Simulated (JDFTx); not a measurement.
| Property | Value |
|---|---|
| surface | SrHg2(1 0 -1 0), Hg outermost, slab composition Sr2Hg6 |
| bulk | SrHg2, P6/mmm, lattice of mp-11472 (not re-optimised) |
| slab | 8 atoms in 8 planes, 1x1, 10.4 Å between the outermost planes |
| in-plane cell | 4.016 × 5.015 Å, 20.14 Å² |
| cell height | 26.1 Å |
| sampling | 6×4×1 k mesh, Fermi smearing 0.01 Ha, no spin polarisation |

Whether this polymorph is the ambient one wasn't checked.

Profiles through the double layer of this slab, charged, in linear PCM (GLSSA13), water, 1 M NaF; PBE, GBRV ultrasoft potentials, plane waves to 20/100 Ha, JDFTx (a modified build). z is the height above the outermost atoms, φ the plane-averaged electrostatic potential energy of an electron (zero in the bulk liquid), ρ_b the bound charge of solvent and ions, s the cavity shape function (0 in the solid, 1 in the liquid).

```csv
z (Å),n (e/Å³),s,φ (eV),ρ_b (10⁻³ e/Å³)
0.86,0.1133,0.01,-0.467,2.97
1.32,0.0303,0.06,-0.229,3.37
1.79,0.0093,0.21,0.013,2.83
2.25,0.0031,0.52,0.047,2.37
2.72,0.0011,0.88,0.040,1.26
3.19,0.0004,1.00,0.035,0.48
3.65,0.0002,1.00,0.030,0.19
4.12,0.0001,1.00,0.026,0.08
4.58,0.0000,1.00,0.022,0.04
5.05,0.0000,1.00,0.019,0.02
5.52,0.0000,1.00,0.016,0.01
5.98,0.0000,1.00,0.014,0.01
6.45,0.0000,1.00,0.012,0.01
6.91,0.0000,1.00,0.010,0.01
7.38,0.0000,1.00,0.009,0.01
```

Question: Is the electrode positively or negatively charged, and roughly by how much?

Answer: Negatively: σ = -11.6 μC/cm² per face. The liquid's bound charge is of the opposite sign overall, and far from the surface φ decays with the screening length (3.0 Å).
